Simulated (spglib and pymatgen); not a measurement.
Space group P-4b2 (No. 117); a = b = 12.8237 Å, c = 7.0390 Å, α = β = γ = 90.00°

```csv
atom,site,symmetry,x,y,z
Rb,2c,2.22,0.0000,0.5000,0.0000
Rb,2b,-4..,0.5000,0.5000,0.5000
Pd,2a,-4..,0.0000,0.0000,0.0000
Se,8i,1,0.0775,0.3093,0.4131
Se,8i,1,0.4655,0.3126,0.0333
Se,8i,1,0.2898,0.2958,0.1280
Se,8i,1,0.3088,0.0799,0.4108
```

List all atoms of the conventional cell.

38 atoms, in fractional coordinates:

```
atom       x       y       z
----  ------  ------  ------
Rb    0.0000  0.5000  0.0000
Rb    0.5000  0.0000  0.0000
Rb    0.0000  0.0000  0.5000
Rb    0.5000  0.5000  0.5000
Pd    0.0000  0.0000  0.0000
Pd    0.5000  0.5000  0.0000
Se    0.0775  0.3093  0.4131
Se    0.1907  0.4225  0.5869
Se    0.3093  0.9225  0.5869
Se    0.4225  0.8093  0.4131
Se    0.5775  0.1907  0.4131
Se    0.6907  0.0775  0.5869
Se    0.8093  0.5775  0.5869
Se    0.9225  0.6907  0.4131
Se    0.0345  0.8126  0.0333
Se    0.1874  0.0345  0.9667
Se    0.3126  0.5345  0.9667
Se    0.4655  0.3126  0.0333
Se    0.5345  0.6874  0.0333
Se    0.6874  0.4655  0.9667
Se    0.8126  0.9655  0.9667
Se    0.9655  0.1874  0.0333
Se    0.2042  0.2102  0.8720
Se    0.2102  0.7958  0.1280
Se    0.2898  0.2958  0.1280
Se    0.2958  0.7102  0.8720
Se    0.7042  0.2898  0.8720
Se    0.7102  0.7042  0.1280
Se    0.7898  0.2042  0.1280
Se    0.7958  0.7898  0.8720
Se    0.0799  0.6912  0.5892
Se    0.1912  0.5799  0.4108
Se    0.3088  0.0799  0.4108
Se    0.4201  0.1912  0.5892
Se    0.5799  0.8088  0.5892
Se    0.6912  0.9201  0.4108
Se    0.8088  0.4201  0.4108
Se    0.9201  0.3088  0.5892
```

Structure: Materials Project mp-31292, relaxed with DFT. By spglib and pymatgen, symprec 0.01 Å.
